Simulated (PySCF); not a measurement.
Delta-SCF ions had no search for a lower state. Excitations are Tamm–Dancoff values on a coarser integration grid. The basis has no diffuse functions, so Rydberg states are missing or too high.

Cartesian coordinates (Å):
```xyz
11

C     -1.5206    -0.2629     0.5876
C     -0.1676     0.1743     0.1633
O      0.0421     1.4758     0.3946
C      0.7497    -0.6351    -0.3904
C      2.0138    -0.1156    -0.7599
N      3.0144     0.3795    -1.0323
H     -1.6522    -0.0701     1.6529
H     -1.6715    -1.3208     0.3919
H     -2.2773     0.3146     0.0555
H      0.9301     1.7389     0.1105
H      0.5391    -1.6785    -0.5590
```
Charge 0, spin multiplicity 1.

Task: Predict the S1 excitation (TDA), dipole moment, total energy, LUMO, HOMO, S1–T1 gap (TDA), vertical ionisation energy (Delta-SCF) and brightest of the four lowest singlets (TDA) from CAM-B3LYP-D3(BJ)/def2-TZVP in PySCF.

Result: 
```
Item                                                Value
-------------------------------------------  ------------
S1 excitation (TDA)                               6.25 eV
dipole moment                                      4.07 D
total energy                                 -285.3702 Ha
LUMO                                              0.25 eV
HOMO                                             -8.65 eV
S1–T1 gap (TDA)                                   2.41 eV
vertical ionisation energy (Delta-SCF)            9.54 eV
brightest of the four lowest singlets (TDA)       6.37 eV
```
